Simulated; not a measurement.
Several settings converged on PdIn (P4mm, 2 atoms in the cell)

```xyz
2
Lattice="3.2597 0.0000 0.0000 0.0000 3.2597 0.0000 0.0000 0.0000 3.2597" Properties=species:S:1:pos:R:3 pbc="T T T"
In     1.6299     1.6299     1.6799
Pd     0.0000     0.0000     0.0000
```

Base method: PBE (plane waves, PAW).

Base settings: basis.ecutwfc = 420 eV; kpoints.mp_grid.grid = 10 10 10; hamiltonian.xc = pbe; hamiltonian.pseudopotentials = {kind: paw} (the program's default PAW files); scf.occupations.method = gaussian; scf.occupations.width = 0.1 eV.

The count of work is k-points × plane waves × bands × iterations; it is no time. 

**The cutoff for other potential files**

Level: DFT, PBE, plane waves, harder PAW files (source: dft).

In this ladder: hamiltonian.pseudopotentials = {kind: paw, source: dft}.

The second cell is the first with its lattice scaled by 0.98.

The mesh stays at the base's, so the ladder's end is converged at best in this setting alone.

The first pressure column holds the program's estimate of the finite-basis (Pulay) stress, which hides part of the cutoff error; the other is without it.

Only quantities that move along the ladder and can be compared are tabulated.

| basis.ecutwfc | free energy less the last step's (meV/atom) | energy of the compressed cell less the first (meV/atom) | pressure (GPa) | pressure without the Pulay estimate (GPa) | largest difference of a force vector from the last step's (eV/Å) | count of work / last |
|---|---|---|---|---|---|---|
| 320 eV | 10629.49 | -27.23 | 0.22 | -481.17 | 0.063 | 0.11 |
| 390 eV | 2001.82 | 54.92 | 4.58 | -114.96 | 0.023 | 0.15 |
| 495 eV | 116.52 | 64.42 | 5.42 | -5.07 | 0.001 | 0.18 |
| 605 eV | 3.41 | 65.22 | 5.53 | 5.13 | 0.000 | 0.29 |
| 710 eV | 0.59 | 65.17 | 5.52 | 5.51 | 0.000 | 0.36 |
| 850 eV | 0.43 | 65.18 | 5.52 | 5.52 | 0.000 | 0.46 |
| 1065 eV | 0.20 | 65.18 | 5.53 | 5.52 | 0.000 | 0.67 |
| 1420 eV | 0.00 | 65.18 | 5.53 | 5.52 | 0.000 | 1.0 |

Coarsest basis.ecutwfc that holds the forces within 0.01 eV/Å of the last step, with all finer ones: 495 eV, at 0.18 of the last step's count of work; the step before is off by 0.023 eV/Å.

Coarsest basis.ecutwfc that holds the pressure within 0.05 GPa of the last step, with all finer ones: 605 eV, at 0.29 of the last step's count of work; the step before is off by 0.11 GPa.

Coarsest basis.ecutwfc that holds the pressure without the Pulay estimate within 1 GPa of the last step, with all finer ones: 605 eV, at 0.29 of the last step's count of work; the step before is off by 11 GPa.

The energy difference between the two cells stays within 1 meV/atom of the last step's from 495 eV on, the total only from 710 eV on: much of the error is common to both cells and cancels.

At the lowest cutoff the pressure without the Pulay estimate lies 487 GPa under the last step's, the usual sign of Pulay stress in an incomplete plane-wave basis.

**The cutoff for other potential files**

Level: DFT, PBE, plane waves, norm-conserving files (source: dft).

In this ladder: hamiltonian.pseudopotentials = {kind: nc, source: dft}.

The second cell is the first with its lattice scaled by 0.98.

The mesh stays at the base's, so the ladder's end is converged at best in this setting alone.

The first pressure column holds the program's estimate of the finite-basis (Pulay) stress, which hides part of the cutoff error; the other is without it.

Only quantities that move along the ladder and can be compared are tabulated.

| basis.ecutwfc | free energy less the last step's (meV/atom) | energy of the compressed cell less the first (meV/atom) | pressure (GPa) | pressure without the Pulay estimate (GPa) | largest difference of a force vector from the last step's (eV/Å) | count of work / last |
|---|---|---|---|---|---|---|
| 500 eV | 9935.86 | 44.60 | 1.49 | -352.95 | 0.022 | 0.12 |
| 615 eV | 2382.75 | 62.78 | 6.50 | -114.42 | 0.009 | 0.15 |
| 780 eV | 218.34 | 64.53 | 5.38 | -10.84 | 0.005 | 0.21 |
| 950 eV | 11.62 | 65.92 | 5.62 | 4.33 | 0.000 | 0.28 |
| 1115 eV | 1.22 | 65.86 | 5.61 | 5.59 | 0.000 | 0.36 |
| 1340 eV | 0.75 | 65.85 | 5.61 | 5.58 | 0.000 | 0.47 |
| 1675 eV | 0.34 | 65.84 | 5.61 | 5.61 | 0.000 | 0.66 |
| 2230 eV | 0.00 | 65.84 | 5.61 | 5.61 | 0.000 | 1.0 |

Coarsest basis.ecutwfc that holds the energy of the compressed cell less the first within 0.2 meV/atom of the last step, with all finer ones: 950 eV, at 0.28 of the last step's count of work; the step before is off by 1.3 meV/atom.

Coarsest basis.ecutwfc that holds the pressure within 0.05 GPa of the last step, with all finer ones: 950 eV, at 0.28 of the last step's count of work; the step before is off by 0.23 GPa.

Coarsest basis.ecutwfc that holds the free energy within 2 meV/atom of the last step, with all finer ones: 1115 eV, at 0.36 of the last step's count of work; the step before is off by 12 meV/atom.

The energy difference between the two cells stays within 1 meV/atom of the last step's from 950 eV on, the total only from 1340 eV on: much of the error is common to both cells and cancels.

At the lowest cutoff the pressure without the Pulay estimate lies 359 GPa under the last step's, the usual sign of Pulay stress in an incomplete plane-wave basis.

**The relaxed cell against the cutoff**

On PdIn (Pm-3m, 2 atoms in the cell): atoms on their sites.

In this ladder: relax = cell and atoms.

The mesh stays at the base's, so the ladder's end is converged at best in this setting alone.

Only quantities that move along the ladder and can be compared are tabulated.

| basis.ecutwfc | relaxed volume (Å³/atom) | relaxation steps |
|---|---|---|
| 210 eV | 16.789 | 26 |
| 250 eV | 18.738 | 23 |
| 295 eV | 18.109 | 13 |
| 355 eV | 18.090 | 8 |
| 420 eV | 18.093 | 7 |
| 505 eV | 18.096 | 5 |
| 630 eV | 18.097 | 5 |
| 840 eV | 18.097 | 5 |

Coarsest basis.ecutwfc that holds the relaxed volume within 0.09 Å³/atom of the last step, with all finer ones: 295 eV; the step before is off by 0.64 Å³/atom.

At the lowest cutoff the cell relaxes to a volume 7.2 % smaller than at the highest. The program relaxes on a stress corrected for the finite basis.

On the base run: the starting cell has typed, rounded lattice constants, without a prior relaxation at this level. Its lattice was rescaled by up to half a per cent. One atom was moved a little off its site on purpose. Spin polarisation is off.

Keys are those of the program.
